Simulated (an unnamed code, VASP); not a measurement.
# Cu2IF in two plane-wave programs, part 2 of 2

Wanted: the spread between two codes on one cell, functional and k mesh. The cell is generated by rule, not measured, and may not be a known phase. The cell is taken from a series of runs on this material, whose earlier steps may have relaxed, scaled, displaced or heated it; both programs get it as it stands.

VASP 6.6.1 and the unnamed code.

So far: The structure; VASP: relaxation of cell and atoms, PBEsol.

The structure was built from a prototype and need not be the compound's stable phase.

### Step 3. The unnamed code: relaxation of cell and atoms, PBEsol

Level of this step: the unnamed code beside VASP: Kohn-Sham DFT, plane waves, PBEsol (unnamed code).

The unnamed code runs on its default PAW (the set named soft_2) files.

The same cell, functional and mesh now go to the unnamed code, which takes its cutoff from its data sets.

Input file input.yaml:

```yaml
crystal:
  lattice:
    - [2.5914732123, -3.256480752, 0.0]
    - [2.5914732123, 3.256480752, 0.0]
    - [0.0, 0.0, 4.2582904868]
  atoms:
    - { symbol: Cu, position: [0.3788008523, 0.6211991477, 0.75] }
    - { symbol: Cu, position: [0.570465259, 0.429534741, 0.25] }
    - { symbol: I, position: [0.7871620234, 0.2128379766, 0.75] }
    - { symbol: F, position: [0.2635718653, 0.7364281347, 0.25] }
kpoints:
  mp_grid: { grid: [8, 8, 8] }
hamiltonian:
  xc: pbesol
scf:
  occupations: { method: fixed }
output:
  forces: true
  stress: true
  eigenvalues: true
relax:
  adjacent_minimum: "off"
  f_tol: 0.001
  max_steps: 60
  cell: { stress_tol: 0.01 }
```

On the command line:

```sh
$ dft run input.yaml --threads 8 --pin off --max-ram 14336MiB --backend cpu --events-out ev --progress --plain --runs-dir out
```

Numbers of over 12 decimals in the logs are rounded to 6 here.

The log of the run:

```text
Engine: dft, aarch64-unknown-linux-gnu
Pseudopotentials: kind: paw
Pseudopotential: Cu, paw, valence charge 19, recommended cutoff 420 eV (normal), Cu.paw
Pseudopotential: I, paw, valence charge 17, recommended cutoff 420 eV (normal), I.paw
Pseudopotential: F, paw, valence charge 7, recommended cutoff 420 eV (normal), F.paw
Functional definition: PBEsol
  exchange = pbesol_x
  correlation = pbesol_c
Crystal: 4 atoms, lattice volume = 71.872 Å³
Basis set: ecut = 420 eV, 1373 PW (Γ), exchange–correlation on 60×60×60 points (8 copies of the dense FFT grid, shifted against one another)
Bands: 38, of which v1, the nominal top of the filled ones, is band 31 counted from 1 (30 counted from 0)
Symmetry: 4 space group operations
Space group: Amm2 (ITA 38), of the structure as read, at distance tolerance 4.2e-5 Å
k-points: 105 of 512 (time reversal used)
Non-local potential: Cu, projectors of the file, l = 0: 3, l = 1: 2, l = 2: 3, l = 3: 1
Non-local potential: I, projectors of the file, l = 0: 2, l = 1: 2, l = 2: 2, l = 3: 2
Non-local potential: F, projectors of the file, l = 0: 2, l = 1: 2, l = 2: 1
PAW form: soft (Blöchl's): semilocal exchange-correlation on the pseudo side does not see the compensation charge
PAW frozen core: Cu, regenerated for the run's functional, and the local potential with it (the file was generated under x = pbe(κ = 0.804, μ = 0.219515), c = pbe(β = 0.066725))
PAW frozen core: I, regenerated for the run's functional, and the local potential with it (the file was generated under x = pbe(κ = 0.804, μ = 0.219515), c = pbe(β = 0.066725))
PAW frozen core: F, regenerated for the run's functional, and the local potential with it (the file was generated under x = pbe(κ = 0.804, μ = 0.219515), c = pbe(β = 0.066725))
PAW one-centre angular grid: Cu, 590 points (default); XC on 64 Gauss nodes
PAW one-centre angular grid: I, 590 points (default); XC on 64 Gauss nodes
PAW one-centre angular grid: F, 110 points (default); XC on 64 Gauss nodes
Initial density: superposition of atomic densities (neutral atoms: chi_scale 0, normalization atom), corrected by the library's trained network
Initial wavefunctions: pseudopotential atomic-orbital guess
Functional: x = pbesol(κ = 0.804, μ = 0.123457), c = pbesol(β = 0.046)
SCF iter   1: F=—  HF=-21409.165484 eV  |F-HF|=—  |Δ(HF+E_count)|=         —  Δρ=1.47e-2  dr2=9.31e-2  ethr=1.77e-3  ⟨swp⟩=5.0  Hψ=14102  notcnv=0  defer=520
preconditioner: auto → Resta (q_TF=auto, 2.662 Å⁻¹)  ε∞=7.4  [insulator: Δε(μ)=0.427 eV  Ē_g=10.382 eV  n_scr=22 (ndim 8)  ℏωp=26.3 eV  f_vac=0.119  ε∞_Penn≈7.4]
SCF iter   2: F=—  HF=-21409.149821 eV  |F-HF|=—  |Δ(HF+E_count)|=   1.57e-2  Δρ=7.28e-3  dr2=2.42e-2  ethr=1.50e-4  ⟨swp⟩=2.0  Hψ=8048  notcnv=0  defer=523
SCF iter   3: F=—  HF=-21409.142673 eV  |F-HF|=—  |Δ(HF+E_count)|=   7.15e-3  Δρ=3.09e-3  dr2=5.51e-3  ethr=3.90e-5  ⟨swp⟩=2.0  Hψ=7142  notcnv=0  defer=523
SCF iter   4: F=—  HF=-21409.141897 eV  |F-HF|=—  |Δ(HF+E_count)|=   7.76e-4  Δρ=1.10e-3  dr2=1.14e-3  ethr=8.89e-6  ⟨swp⟩=2.0  Hψ=4951  notcnv=0  defer=524
SCF iter   5: F=—  HF=-21409.141842 eV  |F-HF|=—  |Δ(HF+E_count)|=   5.53e-5  Δρ=7.96e-4  dr2=3.14e-4  ethr=1.84e-6  ⟨swp⟩=2.0  Hψ=5780  notcnv=0  defer=524
SCF iter   6: F=—  HF=-21409.141808 eV  |F-HF|=—  |Δ(HF+E_count)|=   3.38e-5  Δρ=3.78e-4  dr2=1.03e-4  ethr=5.07e-7  ⟨swp⟩=2.0  Hψ=6970  notcnv=0  defer=520
SCF iter   7: F=—  HF=-21409.141842 eV  |F-HF|=—  |Δ(HF+E_count)|=   3.37e-5  Δρ=1.34e-4  dr2=1.50e-5  ethr=1.65e-7  ⟨swp⟩=2.4  Hψ=5405  notcnv=0  defer=492
SCF iter   8: F=—  HF=-21409.141826 eV  |F-HF|=—  |Δ(HF+E_count)|=   1.61e-5  Δρ=4.98e-5  dr2=2.29e-6  ethr=2.42e-8  ⟨swp⟩=2.0  Hψ=5526  notcnv=0  defer=480
SCF iter   9: F=—  HF=-21409.141827 eV  |F-HF|=—  |Δ(HF+E_count)|=   1.09e-6  Δρ=1.10e-5  dr2=1.51e-7  ethr=3.69e-9  ⟨swp⟩=2.0  Hψ=5424  notcnv=0  defer=480
SCF iter  10: F=-21409.141827 eV  HF=-21409.141827 eV  |F-HF|=3.35e-10  |Δ(HF+E_count)|=   9.29e-8  Δρ=8.14e-6  dr2=4.31e-8  ethr=1.61e-10  ⟨swp⟩=11.5  Hψ=20708  notcnv=0
SCF 1 converged in 10 iterations: F = -21409.141827 eV  dr2 = 4.31e-8
  greatest PAW one-centre occupation: 1.000 electrons in one spin orbital (limit 2), on the Cu atom at site 0 (counted from 0), in its partial waves of l = 0
relax step   1: F+E_penalty+E_count = -21409.14182675 eV  Δ(F+E_penalty+E_count) = +0.000e0 eV  max|allowed force component| = 6.225e-4 eV/Å  Δτ_max = 0.0000 Å  P = +0.016 GPa  Ω = 71.872 Å³  (10 SCF iters, dr2 threshold 1.00e-7 eV, accepted)
[...]
relax step  10: F+E_penalty+E_count = -21409.14178537 eV  Δ(F+E_penalty+E_count) = +6.223e-5 eV  max|allowed force component| = 1.003e-3 eV/Å  Δτ_max = 0.0027 Å  P = +0.004 GPa  Ω = 72.206 Å³  energy of the carried Pulay correction = -1.275e-4 eV  (9 SCF iters, dr2 threshold 3.75e-10 eV, accepted)
[...]
relax step  11: F+E_penalty+E_count = -21409.14177292 eV  Δ(F+E_penalty+E_count) = +1.245e-5 eV  max|allowed force component| = 2.150e-4 eV/Å  Δτ_max = 0.0001 Å  P = -0.001 GPa  Ω = 72.214 Å³  energy of the carried Pulay correction = -1.401e-4 eV  (8 SCF iters, dr2 threshold 6.28e-11 eV, accepted)
[...]
relax step  12: F+E_penalty+E_count = -21409.14191619 eV  Δ(F+E_penalty+E_count) = -1.433e-4 eV  max|allowed force component| = 2.840e-4 eV/Å  Δτ_max = 0.0000 Å  P = +0.000 GPa  Ω = 72.214 Å³  stress off target by 4.94e-3 GPa  SCF on the basis re-selected at this cell (its energy is not comparable with the rows above)  (10 SCF iters)
basis re-selected at this cell: Δ(F+E_penalty+E_count) = -1.433e-4 eV, ΔP = +0.001 GPa vs the last step (what re-selecting the basis moved, of the pressure what is left beyond the Pulay correction that the steps carried, after the strain that the cell walked since its last selection, with what the two solves' SCF thresholds leave and, on support functions, any second-order correction that the steps lacked; it is no m [...]
SCF converged after 10 iterations
Free energy (F): -21409.141916 eV
Harris-Foulkes:  -21409.141916 eV  (|F-HF|=0.00e0)
Internal energy: -21409.141916 eV  (E = F + TS)
E sigma→0 (E₀):  -21409.141916 eV
Fermi energy:    9.558664 eV
--- Per-component energies (eV) ---
  E_band       = -1295.371736
  E_kinetic    = 996.666055
  E_local      = -13085.474006  (includes V_loc(G=0)·N_el)
  E_nonlocal   = 798.083966
  E_hartree    = 5939.262291
  E_xc         = -379.326063
  E_vxc        = -454.720860  (∫ρ·V_xc dr)
  E_paw        = -8208.220656  (= ΣΔE_a)
  E_vpaw       = -1428.454117  (= ΣTr[D̂ρ^β])
  E_aug_tail   = 0.002730  (compensation charges beyond the density's cutoff)
  E_ewald      = -7471.003221
  E_core_change = 0.866989  (= ΣΔE_core)
  E_smearing   = -0.000000  (= −TS)
  E_closure    = -0.000000  (closes the sum)
  Σ components = -21409.141916   (vs F -21409.141916, Δ=0.00e0)
--- Forces (eV/Å), atoms counted from 1 ---
  atom   1  Cu     0.00000000     0.00017602    -0.00000000
  atom   2  Cu     0.00000000    -0.00028391    -0.00000000
  atom   3  I      0.00000000     0.00021570     0.00000000
  atom   4  F      0.00000000    -0.00010749     0.00000000
  max |Σ_I F_I| component: 3.25e-7 eV/Å
--- Stress (GPa, compression-positive) ---
       -0.004867       0.000000       0.000000
        0.000000       0.004941      -0.000000
        0.000000      -0.000000       0.000329
  P = ⅓ Tr σ = 0.0001 GPa (0.001 kbar)
--- Band table (eV; the first three rows and the last of 105) ---
  k-point 0: bands = [... 27 lower, 8.2034, 8.6380, 8.9841, 9.3434, 10.0749, 12.1705, 13.0061, 16.0713, ... 3 higher]
  k-point 1: bands = [... 27 lower, 8.2157, 8.6120, 8.8038, 9.2899, 10.3485, 12.7193, 13.1492, 16.1794, ... 3 higher]
  k-point 2: bands = [... 27 lower, 8.2700, 8.5427, 8.5770, 9.1469, 10.9488, 13.5720, 13.8845, 16.0779, ... 3 higher]
  k-point 104: bands = [... 27 lower, 8.2081, 8.4595, 8.4965, 8.5960, 12.1482, 12.2030, 14.4329, 17.1697, ... 3 higher]
--- Relaxed structure (10 steps of the walk, 9 accepted, 2 SCFs on fresh bases) ---
  F+E_penalty+E_count = -21409.14191619 eV   max|allowed force component| = 2.840e-4 eV/Å   (the final SCF, on the basis selected at the relaxed cell)
  cell:  # Å, volume = 72.2138 Å³
    - [2.578310, -3.281925, 0]
    - [2.578310, 3.281925, 0]
    - [0, 0, 4.267039]
  atoms:
    - { symbol: Cu, position: [0.380420, 0.619580, 0.75] }
    - { symbol: Cu, position: [0.569702, 0.430298, 0.250000] }
    - { symbol: I, position: [0.784330, 0.215670, 0.75] }
    - { symbol: F, position: [0.265549, 0.734451, 0.250000] }
```

Wall time 51 s (8 threads of Arm Neoverse V2, shared host); peak memory 0.61 GiB.

Reading the cycles: dr2 is the Hartree energy of the density residual (eV), the measure of convergence; HF is the Harris–Foulkes estimate of the energy, which meets the free energy F at convergence.

### Step 4. Side by side

Known differences besides the potentials themselves: fixed occupations in the unnamed code, narrow Gaussian smearing in VASP; the data sets hold 62 valence electrons in the unnamed code (on its default PAW (the set named soft_2) files) and 36 in VASP; the cutoff is 420 eV in the unnamed code and 600 eV in VASP; the unnamed code makes its cores anew for this functional, VASP keeps those of its PBE data sets; the unnamed code adds a Pulay correction to the stress that steers its cell, VASP none. Total energies have different zeros and are not compared.

Both answers:

| quantity | unnamed code | VASP | difference |
| --- | --- | --- | --- |
| volume (Å³) | 72.21 | 71.80 | +0.57 % |
| edge a after relaxation, in the typed setting (Å) | 4.174 | 4.158 | +0.38 % |
| edge c after relaxation, in the typed setting (Å) | 4.267 | 4.264 | +0.07 % |

### Step 5. Outcome

| Property | Result |
| --- | --- |
| difference in volume (relaxation of cell and atoms, PBEsol) | 0.57 % |

The difference in volume is 0.57 % (relaxation of cell and atoms, PBEsol), within the 1.2 % picked in this series as the mark of a large difference, as far as the stopping tolerances let one tell. The data sets hold unlike numbers of valence electrons (62 in the unnamed code and 36 in VASP), so part of the differences may come from the potentials. Such differences can come from data sets, numerical settings and the points named under the comparisons, not from the functional's error against experiment.

[Lines on the potential files, build, host, timing and source positions are cut from VASP's logs without a mark.]

[Logs are printed without paths, hosts, clocks, repeated set-up lines and the standing remarks that a program may print on its own settings, such as how far it seeks lower states.]

[Hosts, paths, dates, database ids (printed as entryN), source tags and the programs' standing remarks are cut or masked in the printed files.]

[VASP runs that did not converge can be left out without a line of their own.]
